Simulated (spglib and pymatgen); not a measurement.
```cif
data_Nb18O50V2
_chemical_formula_sum 'Nb18 V2 O50'
_space_group_name_H-M_alt 'I-4'
_space_group_IT_number 82
_space_group_name_Hall 'I -4'
_cell_length_a 15.92376
_cell_length_b 15.92376
_cell_length_c 3.85301
_cell_angle_alpha 90.000
_cell_angle_beta 90.000
_cell_angle_gamma 90.000
loop_
_atom_site_label
_atom_site_type_symbol
_atom_site_symmetry_multiplicity
_atom_site_Wyckoff_symbol
_atom_site_fract_x
_atom_site_fract_y
_atom_site_fract_z
_atom_site_occupancy
Nb1 Nb 2 b 0.00000 0.00000 0.50000 1
Nb2 Nb 8 g 0.39370 0.28150 0.00280 1
Nb3 Nb 8 g 0.17460 0.38420 0.00940 1
V1 V 2 d 0.50000 0.00000 0.25000 1
O1 O 2 a 0.00000 0.00000 0.00000 1
O2 O 8 g 0.05110 0.11620 0.50400 1
O3 O 8 g 0.21730 0.17600 0.49430 1
O4 O 8 g 0.11220 0.25180 0.00000 1
O5 O 8 g 0.21990 0.48860 0.00760 1
O6 O 8 g 0.34210 0.14730 0.00070 1
O7 O 8 g 0.57310 0.05390 0.00950 1
```

**Question.** State what symmetry allows for the dielectric, piezoelectric and elastic tensors.

**Answer.** 
| Quantity | Value |
|---|---|
| Point group | -4 |
| Centre of inversion | no |
| Chiral (Sohncke) group | no |
| Spontaneous polarisation | forbidden |
| Dielectric tensor | 2 independent; non-zero ε11, ε22, ε33 |
| Piezoelectric tensor | 4 independent; non-zero d14, d15, d24, d25, d31, d32, d36 |
| Elastic tensor | 7 independent; non-zero C11, C12, C13, C16, C22, C23, C26, C33, C44, C55, C66 |

(Cartesian frame: a along x, b in the xy plane; Voigt indices.)

Coordinates from mp-774246 of the Materials Project (computed, not measured). Worked out with spglib and pymatgen to 0.01 Å.
